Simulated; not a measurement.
Subject: the energy of the reaction as written. Reaction: 2 V (bcc) + 3 H2O (gas) → cell A + 3 H2 (gas). A negative value means that the right-hand side lies lower.

Cell A: a sheet of composition V2O3, 5 atoms, hexagonal cell of 6.17 Å (33.0 Å²), symmetry P6/mmm, 0.0 Å thick under 16 Å of vacuum, in-plane vectors relaxed; planes from bottom to top: V2O3, all atoms in one plane; a model cell; spin state with PBE: parallel moments, net moment 4.0 μB a cell, k-point mesh 6×6×1.
```
CELL_PARAMETERS angstrom
      6.17042     0.00000     0.00000
     -3.08521     5.34374     0.00000
      0.00000     0.00000    16.00000
ATOMIC_POSITIONS crystal
  V  0.33333 0.66667 0.50000
  V  0.66667 0.33333 0.50000
  O  0.50000 0.00000 0.50000
  O  0.00000 0.50000 0.50000
  O  0.50000 0.50000 0.50000
```

Reference: V (bcc, Im-3m), 1 atom in the cell; spin state with PBE: no moments, k-point mesh 28×28×28 on the run's own vectors. Conventional cell: a = 2.9989 Å, b = 2.9989 Å, c = 2.9989 Å, α = 90.00°, β = 90.00°, γ = 90.00°.

Reference: an isolated H2 molecule (singlet) in a box of 11 × 11 × 13 Å.

Reference: an isolated H2O molecule (singlet) in a box of 11 × 13 × 13 Å.

All numbers come from an electronic-structure code, plane waves with PAW, its PAW set soft_1, cutoff 420 eV, 500 eV for r2SCAN. The structures are at rest with PBE; other levels are single points on them. Neutral cells; Fermi-Dirac smearing of at most 0.10 eV in the solids, energies taken to zero width. The lattices are those relaxed with PBE, so at other levels the solids can be strained, which adds to the spread. A dispersion term (D3(BJ), or D4 for r2SCAN) was computed beside these levels and is taken off wherever the name lacks it. Static lattices, no vibrational contributions. The structures are the rest points that the relaxations reached, not proven lowest. No Hubbard U is applied. Spin states are those reached from the starting moments, not proven ground states. Cell A has symmetry P6/mmm and got no random move, so less symmetric positions, which may lie lower, weren't tried.

Question: What is the computed value (PBE)?

Answer: -1.46 eV, for 2 V (bcc) + 3 H2O (gas) → cell A + 3 H2 (gas).

Question: List the value at the remaining levels and say how far they part.

Answer: 
```
Method  value (eV)  less PBE
------  ----------  --------
r2SCAN       -2.37     -0.91
```

The levels span 0.91 eV, from r2SCAN (-2.37) to PBE (-1.46).
